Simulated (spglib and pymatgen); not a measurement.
```cif
data_Ga4S6
_chemical_formula_sum 'Ga4 S6'
_space_group_name_H-M_alt 'Imm2'
_space_group_IT_number 44
_space_group_name_Hall 'I 2 -2'
_cell_length_a 3.67268
_cell_length_b 11.14124
_cell_length_c 5.34610
_cell_angle_alpha 90.000
_cell_angle_beta 90.000
_cell_angle_gamma 90.000
loop_
_atom_site_label
_atom_site_type_symbol
_atom_site_symmetry_multiplicity
_atom_site_Wyckoff_symbol
_atom_site_fract_x
_atom_site_fract_y
_atom_site_fract_z
_atom_site_occupancy
Ga1 Ga 4 d 0.00000 0.15906 0.00737 1
S1 S 4 d 0.00000 0.33425 0.24172 1
S2 S 2 a 0.00000 0.00000 0.25182 1
```

Question: Describe the stacking of atomic layers parallel to (100) and the surface mesh of an ideal cut.

Answer: Surface mesh 5.346 Å × 11.141 Å, angle 90.0°, area 59.56 Å². The stacking repeats (up to a lateral shift) every 1.836 Å. Layers (atoms within 0.1 Å grouped), per mesh:

```tsv
layer	height (Å)	atoms	gap to next (Å)
1	0.00	Ga2 S3	1.84
```

Coordinates from mp-1224796 of the Materials Project (computed, not measured). (spglib and pymatgen; tolerance 0.01 Å.)
